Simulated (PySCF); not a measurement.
Gas-phase reaction: SiH2ClNH2 ⇌ NH + SiH3Cl

Computed with PySCF and rigid-rotor harmonic-oscillator thermochemistry at 1 bar. † marks an energy on the PBE0/def2-TZVP geometry and frequencies. Open shells (unrestricted): NH (multiplicity 3); the rest are closed-shell singlets. B3LYP is the form with VWN-RPA correlation. SiH2ClNH2: computed as isolated molecules; such fragments, hydroxides, amides, oligomers or adducts are transient or little studied in the gas.

B3LYP/def2-TZVP† gives ΔH°(298 K) = 438 kJ.

What do PBE0/def2-QZVP†, LDA/def2-TZVP†, HF/def2-TZVP† give?

PBE0/def2-QZVP†: 453 kJ; LDA/def2-TZVP†: 557 kJ; HF/def2-TZVP†: 278 kJ. For scale, ΔH°(298 K) is 438 kJ at this level, 460 kJ at ωB97M-V/def2-TZVP†, and runs from 259 to 620 kJ over the 20 levels computed.
